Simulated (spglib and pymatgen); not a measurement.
# Cs2MnCl6 in Fm-3m

Space group Fm-3m (No. 225); a = 10.2733 Å, b = 10.2733 Å, c = 10.2733 Å, α = 90.00°, β = 90.00°, γ = 90.00°

```
atom  site  symmetry       x       y       z
----  ----  --------  ------  ------  ------
Cs      8c      -43m  0.2500  0.2500  0.2500
Mn      4a      m-3m  0.0000  0.0000  0.0000
Cl     24e      4m.m  0.0000  0.0000  0.2226
```

Problem. Generate every atomic position in the conventional cell.

Solution. 36 atoms, in fractional coordinates:

```
atom       x       y       z
----  ------  ------  ------
Cs    0.2500  0.2500  0.2500
Cs    0.2500  0.2500  0.7500
Cs    0.2500  0.7500  0.2500
Cs    0.2500  0.7500  0.7500
Cs    0.7500  0.2500  0.2500
Cs    0.7500  0.2500  0.7500
Cs    0.7500  0.7500  0.2500
Cs    0.7500  0.7500  0.7500
Mn    0.0000  0.0000  0.0000
Mn    0.0000  0.5000  0.5000
Mn    0.5000  0.0000  0.5000
Mn    0.5000  0.5000  0.0000
Cl    0.0000  0.0000  0.2226
Cl    0.0000  0.0000  0.7774
Cl    0.0000  0.2226  0.0000
Cl    0.0000  0.2774  0.5000
Cl    0.0000  0.5000  0.2774
Cl    0.0000  0.5000  0.7226
Cl    0.0000  0.7226  0.5000
Cl    0.0000  0.7774  0.0000
Cl    0.2226  0.0000  0.0000
Cl    0.2226  0.5000  0.5000
Cl    0.2774  0.0000  0.5000
Cl    0.2774  0.5000  0.0000
Cl    0.5000  0.0000  0.2774
Cl    0.5000  0.0000  0.7226
Cl    0.5000  0.2226  0.5000
Cl    0.5000  0.2774  0.0000
Cl    0.5000  0.5000  0.2226
Cl    0.5000  0.5000  0.7774
Cl    0.5000  0.7226  0.0000
Cl    0.5000  0.7774  0.5000
Cl    0.7226  0.0000  0.5000
Cl    0.7226  0.5000  0.0000
Cl    0.7774  0.0000  0.0000
Cl    0.7774  0.5000  0.5000
```

The structure is the DFT-relaxed one (GGA, GGA+U or r2SCAN) of Materials Project entry mp-1205772. By spglib and pymatgen, symprec 0.01 Å.
